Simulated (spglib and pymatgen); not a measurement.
# Ba$_{2}$ScNbO$_{6}$ in Fm-3m

```cif
data_Ba8Nb4O24Sc4
_chemical_formula_sum 'Ba8 Sc4 Nb4 O24'
_space_group_name_H-M_alt 'Fm-3m'
_space_group_IT_number 225
_space_group_name_Hall '-F 4 2 3'
_cell_length_a 8.28834
_cell_length_b 8.28834
_cell_length_c 8.28834
_cell_angle_alpha 90.000
_cell_angle_beta 90.000
_cell_angle_gamma 90.000
loop_
_atom_site_label
_atom_site_type_symbol
_atom_site_symmetry_multiplicity
_atom_site_Wyckoff_symbol
_atom_site_fract_x
_atom_site_fract_y
_atom_site_fract_z
_atom_site_occupancy
Ba1 Ba 8 c 0.25000 0.25000 0.25000 1
Sc1 Sc 4 b 0.50000 0.50000 0.50000 1
Nb1 Nb 4 a 0.00000 0.00000 0.00000 1
O1 O 24 e 0.00000 0.00000 0.24382 1
```

Decompose the zone-centre vibrations into irreducible representations and say which are IR or Raman active.

Point group m-3m, 10 atoms in the primitive cell, 30 modes. Γ = A1g + Eg + T1g + 2T2g + 5T1u + T2u. Acoustic: T1u. IR active: 4T1u. Raman active: A1g + Eg + 2T2g. Silent: T1g + T2u. (Labels as in phonopy's character tables, standard setting.)

Coordinates from mp-1206644 of the Materials Project (computed, not measured). Analysis: spglib and pymatgen, 0.01 Å.
